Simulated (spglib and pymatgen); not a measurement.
# TiNbFe₄ in P-3m1

Space group P-3m1 (No. 164); a = b = 4.736 Å, c = 7.845 Å, α = β = 90.00°, γ = 120.00°

```csv
atom,site,symmetry,x,y,z
Ti,2d,3m.,0.3333,0.6667,0.0613
Nb,2d,3m.,0.3333,0.6667,0.4290
Fe,1b,-3m.,0.0000,0.0000,0.5000
Fe,1a,-3m.,0.0000,0.0000,0.0000
Fe,6i,.m.,0.3406,0.1703,0.2472
```

Expand the sites to the full conventional cell.

12 atoms, in fractional coordinates:

| atom | x | y | z |
|---|---|---|---|
| Ti | 0.3333 | 0.6667 | 0.0613 |
| Ti | 0.6667 | 0.3333 | 0.9387 |
| Nb | 0.3333 | 0.6667 | 0.4290 |
| Nb | 0.6667 | 0.3333 | 0.5710 |
| Fe | 0.0000 | 0.0000 | 0.5000 |
| Fe | 0.0000 | 0.0000 | 0.0000 |
| Fe | 0.1703 | 0.3406 | 0.7528 |
| Fe | 0.1703 | 0.8297 | 0.7528 |
| Fe | 0.3406 | 0.1703 | 0.2472 |
| Fe | 0.6594 | 0.8297 | 0.7528 |
| Fe | 0.8297 | 0.1703 | 0.2472 |
| Fe | 0.8297 | 0.6594 | 0.2472 |

The structure is the DFT-relaxed one (GGA, GGA+U or r2SCAN) of Materials Project entry mp-1216848. By spglib and pymatgen, symprec 0.01 Å.
